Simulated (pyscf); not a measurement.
Optimised with ωB97X-D3(BJ)/def2-SVP in PySCF.

Task: Estimate the classical barrier height and the reaction energy of H₃C–In(NH₂)–NH₂ + water (H₂O) -> H₂N–In(NH₂)–OH + methane (CH₄) at PBE/def2-TZVP. The step runs on the singlet surface, breaks C–In, H–O and forms In–O, C–H; take the separated reactants as zero.

Result: ΔE‡ = 15.2 kcal/mol, ΔE = -12.7 kcal/mol. ωB97M-D3(BJ)/def2-TZVP gives 19.2 kcal/mol and -11.8 kcal/mol. Zero-point energy shifts the barrier by -0.6 kcal/mol. It is a four-centre exchange, with an imaginary mode of 1431i cm⁻¹. On the reactant side the descent ends in an adduct with a In–O contact (not fully relaxed), 14.4 kcal/mol under the separated species and 32.5 kcal/mol under the saddle at ωB97X-D3(BJ)/def2-TZVP. What is counted as formed (In–O) is already present as a longer contact in the reactant adduct; forming that adduct is a step of its own. This is the saddle that the search found; another between the same sides may lie lower. Elements past Kr carry the def2 core potentials, without spin-orbit coupling.
